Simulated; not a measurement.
Someone proposes this structure and relaxes it. C4B2, start arrangement: octahedron, atoms in the order B-C-C-C-C-B.

```xyz
6

B      0.0000     0.0000     1.1623
C      1.1575     0.0000     0.0000
C      0.0000     1.1575     0.0000
C     -1.1575     0.0000     0.0000
C      0.0000    -1.1575     0.0000
B      0.0000     0.0000    -1.1623
```
Charge 0, spin multiplicity 1.

Level of theory: PBE0-D3(BJ)/def2-TZVP, restricted as run.

After 27 energy evaluations the energy has fallen by 65.5 kcal/mol and the atoms rearrange to a network that is three-dimensional, 12 bonds (2 B with 5 neighbours, 2 C with 3 neighbours, 2 C with 4 neighbours). Against the start: No longer counted as bonds: C2–C3 (1.64 → 2.56 Å). Newly counted as bonds: B1–B6 (2.32 → 1.65 Å). The end point (C2v): minimum.

Final geometry:
```xyz
6

B      0.3308     0.3308     0.8250
C      1.2166    -0.5947     0.0000
C     -0.5947     1.2166     0.0000
C     -1.1092    -0.1742     0.0000
C     -0.1742    -1.1092     0.0000
B      0.3308     0.3308    -0.8250
```

Another start of this set ends 82.8 kcal/mol lower at this level (planar, 9 bonds (1 B with 3 neighbours, 1 B with 5 neighbours, 2 C with 2 neighbours, 2 C with 3 neighbours); C2v). The multiplicity was held at 1; other spin states were not compared, and one may lie lower. Bonds are judged by distance (1.2 times the sum of covalent radii, 1.32 for bridging hydrogen, 1.5 where pieces are held stiffly; atoms across a flat four-ring of two O, N, S or halogen bridges, and doubly bridged s-block atoms, are not joined).
